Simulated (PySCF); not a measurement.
Gas-phase reaction: 2 InBr + 3 Cl2 → 2 InCl3 + Br2

Method: PySCF energies (xtb for GFN2) plus ideal-gas RRHO corrections (1 bar). † marks an energy on the PBE0/def2-TZVP geometry and frequencies; other levels use their own. MP2 freezes the core. All species are closed-shell singlets. In: scalar-relativistic def2 core potential, no spin-orbit coupling. Br: all electrons, no relativistic terms. MP2 isn't extrapolated to the basis-set limit.

```tsv
level	ΔH°(298 K), kJ
GFN2-xTB	___
MP2/def2-TZVPP†	-671
PBE/def2-TZVP†	___
PBE0/def2-QZVP†	___
PBE0/def2-SVP†	-674
r2SCAN/def2-TZVP†	-658
```

Q: Complete the blanks.

A: 
- GFN2-xTB, ΔH°(298 K), kJ: -415
- PBE/def2-TZVP†, ΔH°(298 K), kJ: -568
- PBE0/def2-QZVP†, ΔH°(298 K), kJ: -622
